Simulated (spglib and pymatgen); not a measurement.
# La₂(SnPb)₃ structure problem

This cell was written in a non-standard basis with a shifted origin.

```yaml
crystal:
  lattice:
    - [0.90371, 4.06047, -2.56426]
    - [9.97098, 4.29714, 1.00604]
    - [-6.61728, 1.11315, -9.88187]
  atoms:
    - { symbol: La, position: [0.35782, 0.83001, 0.98089] }
    - { symbol: La, position: [0.84750, 0.34033, 0.98089] }
    - { symbol: Pb, position: [0.60266, 0.08517, 0.98089] }
    - { symbol: Pb, position: [0.35039, 0.83744, 0.48089] }
    - { symbol: Pb, position: [0.85493, 0.33290, 0.48089] }
    - { symbol: Sn, position: [0.60266, 0.08517, 0.48089] }
    - { symbol: Sn, position: [0.10266, 0.58517, 0.98089] }
    - { symbol: Sn, position: [0.10266, 0.58517, 0.48089] }
```

Task: Find the space group, the conventional cell and the occupied Wyckoff positions.

Result: Orthorhombic, point group mmm, Pearson symbol oP8; the primitive cell holds 8 atoms. Sites, in one of the equivalent choices of origin:

Space group Pmmm (No. 47); a = 4.8766 Å, b = 4.8867 Å, c = 9.7477 Å, α = β = γ = 90.00°

| atom | site | symmetry | x | y | z |
|---|---|---|---|---|---|
| La | 2q | mm2 | 0.0000 | 0.0000 | 0.2448 |
| Sn | 1e | mmm | 0.0000 | 0.5000 | 0.0000 |
| Sn | 1d | mmm | 0.5000 | 0.0000 | 0.5000 |
| Sn | 1b | mmm | 0.5000 | 0.0000 | 0.0000 |
| Pb | 2t | mm2 | 0.5000 | 0.5000 | 0.2477 |
| Pb | 1g | mmm | 0.0000 | 0.5000 | 0.5000 |

Coordinates from mp-1223431 of the Materials Project (computed, not measured). Worked out with spglib and pymatgen to 0.01 Å.
